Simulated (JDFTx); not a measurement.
An input for JDFTx (a modified build) (Co(110), linear PCM (GLSSA13), water, 1 M NaF; bohr, hartree) and the course of its log:

```
lattice \
  6.6391936909 0.0000000000 0.0000000000 \
  0.0000000000 4.6946188891 0.0000000000 \
  0.0000000000 0.0000000000 39.6842486171
coords-type Lattice
ion Co 0.0000000000 0.0000000000 -0.1182993010 0
ion Co 0.5000000000 0.5000000000 -0.0591496510 0
ion Co 0.0000000000 0.0000000000 0.0000000000 0
ion Co 0.5000000000 0.5000000000 0.0591496510 0
ion Co 0.0000000000 0.0000000000 0.1182993010 0
ion-species pseudo/co_pbe_v1.2.upf
elec-cutoff 20 130
elec-ex-corr gga-PBE
coulomb-interaction Slab 001
coulomb-truncation-embed 0 0 0
kpoint-folding 8 10 1
elec-smearing Fermi 0.004
elec-n-bands 58
spintype z-spin
elec-initial-magnetization 8.5 no
initial-magnetic-moments Co 1.7 1.7 1.7 1.7 1.7
electronic-scf nIterations 100 energyDiffThreshold 1e-08 mixFraction 0.3
fluid LinearPCM
pcm-variant GLSSA13
fluid-solvent H2O
fluid-cation Na+ 1
fluid-anion F- 1
fluid-minimize nIterations 400 knormThreshold 1e-11
wavefunction read vac.wfns
elec-initial-eigenvals vac.eigenvals
dump-name f0.$VAR
dump End State Ecomponents EigStats BandEigs Forces ElecDensity IonicPositions Fillings Kpoints Dtot FluidDebug BoundCharge FluidDensity
```

```
[one cycle in 5 is shown, and the last three; fluid-solver lines are left out]
	FillingsUpdate:  mu: -0.150631800  nElectrons: 85.000000  magneticMoment: [ Abs: 9.79935  Tot: +9.00717 ]
SCF: Cycle:  0   F: -743.401753007404068   dF: +2.672e-04   |Residual|: 1.035e-02   |deigs|: 3.703e-05
	FillingsUpdate:  mu: -0.149307463  nElectrons: 85.000000  magneticMoment: [ Abs: 9.80171  Tot: +9.00752 ]
SCF: Cycle:  5   F: -743.402060914870731   dF: -4.745e-06   |Residual|: 1.996e-03   |deigs|: 2.794e-04
	FillingsUpdate:  mu: -0.148223843  nElectrons: 85.000000  magneticMoment: [ Abs: 9.80200  Tot: +9.00875 ]
SCF: Cycle: 10   F: -743.402066657100363   dF: +7.252e-09   |Residual|: 2.939e-04   |deigs|: 2.455e-04
	FillingsUpdate:  mu: -0.148175922  nElectrons: 85.000000  magneticMoment: [ Abs: 9.80211  Tot: +9.00954 ]
SCF: Cycle: 15   F: -743.402066616813158   dF: +1.776e-07   |Residual|: 2.781e-04   |deigs|: 3.610e-05
	FillingsUpdate:  mu: -0.148181770  nElectrons: 85.000000  magneticMoment: [ Abs: 9.80201  Tot: +9.00971 ]
SCF: Cycle: 20   F: -743.402066837115058   dF: +6.954e-09   |Residual|: 9.907e-05   |deigs|: 7.283e-05
	FillingsUpdate:  mu: -0.148177906  nElectrons: 85.000000  magneticMoment: [ Abs: 9.80202  Tot: +9.00983 ]
SCF: Cycle: 25   F: -743.402066859836054   dF: -9.768e-08   |Residual|: 3.582e-05   |deigs|: 9.889e-05
	FillingsUpdate:  mu: -0.148158743  nElectrons: 85.000000  magneticMoment: [ Abs: 9.80203  Tot: +9.00983 ]
SCF: Cycle: 30   F: -743.402066858187254   dF: -6.436e-09   |Residual|: 5.396e-05   |deigs|: 9.117e-06
	FillingsUpdate:  mu: -0.148191803  nElectrons: 85.000000  magneticMoment: [ Abs: 9.80202  Tot: +9.00980 ]
SCF: Cycle: 35   F: -743.402066857073919   dF: -7.135e-08   |Residual|: 7.047e-05   |deigs|: 5.584e-05
	FillingsUpdate:  mu: -0.148178099  nElectrons: 85.000000  magneticMoment: [ Abs: 9.80202  Tot: +9.00980 ]
SCF: Cycle: 40   F: -743.402066852218240   dF: -1.802e-09   |Residual|: 6.222e-05   |deigs|: 8.594e-06
	FillingsUpdate:  mu: -0.148192639  nElectrons: 85.000000  magneticMoment: [ Abs: 9.80202  Tot: +9.00980 ]
SCF: Cycle: 45   F: -743.402066849839912   dF: -1.133e-07   |Residual|: 9.682e-05   |deigs|: 4.778e-05
	FillingsUpdate:  mu: -0.148191387  nElectrons: 85.000000  magneticMoment: [ Abs: 9.80202  Tot: +9.00979 ]
SCF: Cycle: 50   F: -743.402066820715845   dF: -1.009e-08   |Residual|: 1.699e-04   |deigs|: 3.383e-05
	FillingsUpdate:  mu: -0.148182414  nElectrons: 85.000000  magneticMoment: [ Abs: 9.80202  Tot: +9.00980 ]
SCF: Cycle: 55   F: -743.402066855538351   dF: -2.783e-09   |Residual|: 6.002e-05   |deigs|: 4.543e-05
	FillingsUpdate:  mu: -0.148170402  nElectrons: 85.000000  magneticMoment: [ Abs: 9.80202  Tot: +9.00979 ]
SCF: Cycle: 60   F: -743.402066823764699   dF: +2.565e-08   |Residual|: 1.462e-04   |deigs|: 1.718e-05
	FillingsUpdate:  mu: -0.148143219  nElectrons: 85.000000  magneticMoment: [ Abs: 9.80202  Tot: +9.00977 ]
SCF: Cycle: 65   F: -743.402066628474245   dF: +1.794e-07   |Residual|: 3.030e-04   |deigs|: 4.426e-05
	FillingsUpdate:  mu: -0.148181221  nElectrons: 85.000000  magneticMoment: [ Abs: 9.80202  Tot: +9.00978 ]
SCF: Cycle: 70   F: -743.402066842878980   dF: -1.511e-08   |Residual|: 1.133e-04   |deigs|: 1.259e-05
	FillingsUpdate:  mu: -0.148163836  nElectrons: 85.000000  magneticMoment: [ Abs: 9.80202  Tot: +9.00978 ]
SCF: Cycle: 75   F: -743.402066847108131   dF: +7.163e-09   |Residual|: 9.960e-05   |deigs|: 1.196e-05
	FillingsUpdate:  mu: -0.148170186  nElectrons: 85.000000  magneticMoment: [ Abs: 9.80202  Tot: +9.00978 ]
SCF: Cycle: 80   F: -743.402066849009657   dF: -1.731e-07   |Residual|: 9.694e-05   |deigs|: 2.301e-05
	FillingsUpdate:  mu: -0.148144234  nElectrons: 85.000000  magneticMoment: [ Abs: 9.80202  Tot: +9.00979 ]
SCF: Cycle: 85   F: -743.402066540099781   dF: +2.997e-07   |Residual|: 3.703e-04   |deigs|: 5.062e-05
	FillingsUpdate:  mu: -0.148182139  nElectrons: 85.000000  magneticMoment: [ Abs: 9.80202  Tot: +9.00977 ]
SCF: Cycle: 90   F: -743.402066814690556   dF: -1.846e-08   |Residual|: 1.696e-04   |deigs|: 2.612e-05
	FillingsUpdate:  mu: -0.148177491  nElectrons: 85.000000  magneticMoment: [ Abs: 9.80202  Tot: +9.00977 ]
SCF: Cycle: 95   F: -743.402066664184531   dF: +1.852e-07   |Residual|: 2.842e-04   |deigs|: 4.449e-05
	FillingsUpdate:  mu: -0.148165776  nElectrons: 85.000000  magneticMoment: [ Abs: 9.80202  Tot: +9.00978 ]
SCF: Cycle: 97   F: -743.402066856591887   dF: -7.271e-09   |Residual|: 7.441e-05   |deigs|: 5.453e-06
	FillingsUpdate:  mu: -0.148166731  nElectrons: 85.000000  magneticMoment: [ Abs: 9.80202  Tot: +9.00978 ]
SCF: Cycle: 98   F: -743.402066851369000   dF: +5.223e-09   |Residual|: 8.696e-05   |deigs|: 5.164e-05
	FillingsUpdate:  mu: -0.148175443  nElectrons: 85.000000  magneticMoment: [ Abs: 9.80202  Tot: +9.00978 ]
SCF: Cycle: 99   F: -743.402066826952364   dF: +2.442e-08   |Residual|: 1.248e-04   |deigs|: 2.275e-05
SCF: None of the convergence criteria satisfied after 100 iterations.
IonicMinimize: Iter:   0  F: -743.402066826952364  |grad|_K:  0.000e+00
IonicMinimize: Converged (|grad|_K<1.000000e-04).
```

This run gave no converged result. The loop ran out of cycles short of its threshold. It has stalled and not diverged: the last ten energies span 2e-07 Ha, so the total is near its end, but levels, forces and charges aren't shown converged.
